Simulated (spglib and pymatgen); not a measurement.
ErAlGa: hexagonal, a = 4.4030 Å, b = 4.4030 Å, c = 3.5103 Å, α = 90.00°, β = 90.00°, γ = 120.00°.

### Question
Compute d for (0 3 -1) and (103) and their interplanar angle.

### Answer
d(0 3 -1) = 1.195 Å, d(103) = 1.119 Å, angle between normals 100.8°; both lie in the zone [9 -1 -3].

### Question
Compute d for (1 3 -2) and (-2 3 2) and their interplanar angle.

### Answer
d(1 3 -2) = 0.906 Å, d(-2 3 2) = 1.114 Å, angle between normals 86.9°; both lie in the zone [12 2 9].

### Question
Compute d for (-2 1 2) and (211) and their interplanar angle.

### Answer
d(-2 1 2) = 1.372 Å, d(211) = 1.333 Å, angle between normals 94.6°; both lie in the zone [-1 6 -4].

The structure is the DFT-relaxed one (GGA, GGA+U or r2SCAN) of Materials Project entry mp-1225490. Worked out with spglib and pymatgen to 0.01 Å.
